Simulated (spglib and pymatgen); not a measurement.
Rb3LiPb4 in Cmcm

Space group Cmcm (No. 63); a = 7.277 Å, b = 16.433 Å, c = 10.658 Å, α = 90.00°, β = 90.00°, γ = 90.00°

```csv
atom,site,symmetry,x,y,z
Rb,4c,m2m,0.0000,0.2262,0.2500
Rb,8f,m..,0.0000,0.6128,0.0438
Li,4a,2/m..,0.0000,0.0000,0.0000
Pb,8g,..m,0.2170,0.0335,0.7500
Pb,8f,m..,0.0000,0.1673,0.6068
```

### Question
What layers does a cut along (001) meet, and what is the surface unit cell?

### Answer
Surface mesh 7.277 Å × 8.986 Å, angle 113.9°, area 59.80 Å². The stacking repeats (up to a lateral shift) every 10.658 Å. Layers (atoms within 0.1 Å grouped), per mesh:

```
layer  height (Å)   atoms  gap to next (Å)
-----  ----------  ------  ---------------
1            0.00  Pb2 Rb             1.53
2            1.53      Pb             0.67
3            2.20      Rb             0.47
4            2.66      Li             0.47
5            3.13      Rb             0.67
6            3.80      Pb             1.53
7            5.33  Pb2 Rb             1.53
8            6.86      Pb             0.67
9            7.53      Rb             0.47
10           7.99      Li             0.47
11           8.46      Rb             0.67
12           9.13      Pb             1.53
```

Coordinates from mp-1209665 of the Materials Project (computed, not measured). Worked out with spglib and pymatgen to 0.01 Å.
